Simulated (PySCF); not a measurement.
NaH, SMILES [NaH].

The structure is a stationary point at B3LYP-D3(BJ)/def2-TZVPD.

Computed with TDDFT-CAM-B3LYP/def2-TZVPD in PySCF.

Vertical excitations; the highest root listed may be one member of a degenerate set.  State labels are in the subgroup C2v.

```csv
state,symmetry,energy (eV),λ (nm),f,main pairs
S1,A1,3.60,344,0.194,HOMO→LUMO 98 %
S2,B1,4.46,278,0.217,"HOMO→LUMO+1, HOMO→LUMO+5 (degenerate set)"
S3,B2,4.46,278,0.217,"HOMO→LUMO+2, HOMO→LUMO+6 (degenerate set)"
S4,A1,5.54,224,0.011,"HOMO→LUMO+4 56 %, HOMO→LUMO+3 43 %"
S5,A1,5.74,216,0.034,"HOMO→LUMO+3 57 %, HOMO→LUMO+4 41 %"
S6,B1,5.94,209,0.033,"HOMO→LUMO+5, HOMO→LUMO+1 (degenerate set)"
S7,B2,5.94,209,0.033,"HOMO→LUMO+6, HOMO→LUMO+2 (degenerate set)"
S8,A1,7.20,172,0.083,HOMO→LUMO+7 97 %
S9,B1,9.04,137,0.215,"HOMO→LUMO+11, HOMO→LUMO+9 (degenerate set)"
S10,B2,9.04,137,0.215,"HOMO→LUMO+12, HOMO→LUMO+10 (degenerate set)"
T1,A1,2.47,501,0,HOMO→LUMO 86 %
T2,B1,4.20,295,0,"HOMO→LUMO+1, HOMO→LUMO+5 (degenerate set)"
T3,B2,4.20,295,0,"HOMO→LUMO+2, HOMO→LUMO+6 (degenerate set)"
T4,A1,5.11,243,0,"HOMO→LUMO+3 48 %, HOMO→LUMO+4 34 %, HOMO→LUMO+7 11 %"
```
Triplets are in the Tamm–Dancoff approximation, which puts them higher than full response would, so one can lie above its singlet here.
